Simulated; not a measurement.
Migration barriers of vacancies in intermetallics and carbides: PBE bands (plane waves to 420 eV, PAW, climbing-image NEB) beside r2SCAN single points (500 eV) at the PBE geometries. Forward barriers of single hops from the lowest site run, static nuclei, no finite-size correction. The rows are a random draw from the bands that converged and passed our checks of state and shape. Saddle orders were checked for a part of the study's bands only and are not shown. Vacancies start on their lattice site; split forms were not set up. Spin-orbit coupling is left out.

```csv
Defect,Route,"Hop (Å), direction in the unit cell","End over start, densest mesh run (eV)",Cell and PBE mesh,r2SCAN k-points,PBE (eV)
"Mg vacancy in MgAu (Pm-3m), charge 0",Au jumps into the vacancy from a site of another element,"2.52 along (-0.45, 0.45, -0.42)",0.17,"36 sites, 2×2×3 shifted",same mesh,0.37
"Mg vacancy in MgAu (Pm-3m), charge 0",a nearby Mg jumps into the vacancy,"3.29 along (0.00, -0.99, 0.00)",0.00,"36 sites, 2×2×3 shifted",same mesh,0.55
"Cu vacancy in ScCu (Pm-3m), charge 0",a nearby Cu jumps into the vacancy,"3.47 along (-1.06, 0.00, 0.00)",0.00,"36 sites, 2×2×3 shifted",same mesh,2.04
"Ge vacancy in Ti2GeC (P6_3/mmc), charge 0",a nearby Ge jumps into the vacancy,"2.91 along (0.94, 0.00, 0.00)",0.00,"72 sites, 2×2×1 through Γ",same mesh,0.73
"Al vacancy in Al2Cu (I4/mcm), charge 0",a nearby Al jumps into the vacancy,"2.64 along (-0.17, 0.17, 0.45)",0.00,"48 sites, 2×3×2 shifted",same mesh,0.46
"Ti vacancy in TiAl (P4/mmm), charge 0",Al jumps into the vacancy from a site of another element,"2.78 along (0.49, -0.49, -0.49)",0.84,"36 sites, 2×2×2 shifted",same mesh,1.48
"Al vacancy in ScAl (Pm-3m), charge 0",a nearby Al jumps into the vacancy,"3.43 along (-1.02, 0.00, 0.00)",0.00,"36 sites, 2×2×3 shifted",same mesh,2.50
"Al vacancy in ScAl3 (Pm-3m), charge 0",a nearby Al jumps into the vacancy,"2.85 along (-0.49, 0.49, 0.00)",0.00,"32 sites, 2×2×2 shifted",same mesh,0.90
```

### Question
What does r2SCAN give for each row, and how does it differ from PBE over these rows?

### Answer
In the order of the rows: 0.30, 0.43, 2.16, 0.67, 0.47, 1.67, 2.74, 0.99 eV. Against PBE it lies higher in 4 of 8 rows and lower in 3 (differences over 0.03 eV). The mean difference is +0.05 eV (median +0.05) and the mean size 0.11 eV; the largest, +0.24 eV, is in row 7.
